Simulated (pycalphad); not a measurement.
# Phase fractions of Zn-12.25Al (at.%)

Source of the numbers: pycalphad with the COST 507 light-alloy database (1999); pressure 1 atm. The data set is of 1999 and partly superseded. Amounts are mole fractions of atoms. Diffusion is slow at the low end, where real alloys seldom reach equilibrium.

```tsv
T (K)	liquid	hcp (Zn)	fcc
660	1.000	-	-
640	-	0.693	0.307
620	-	0.697	0.303
600	-	0.703	0.297
580	-	0.711	0.289
560	-	0.722	0.278
540	-	0.875	0.125
520	-	0.875	0.125
500	-	0.876	0.124
480	-	0.876	0.124
460	-	0.876	0.124
440	-	0.876	0.124
420	-	0.876	0.124
400	-	0.876	0.124
380	-	0.876	0.124
360	-	0.876	0.124
340	-	0.877	0.123
320	-	0.877	0.123
300	-	0.877	0.123
```
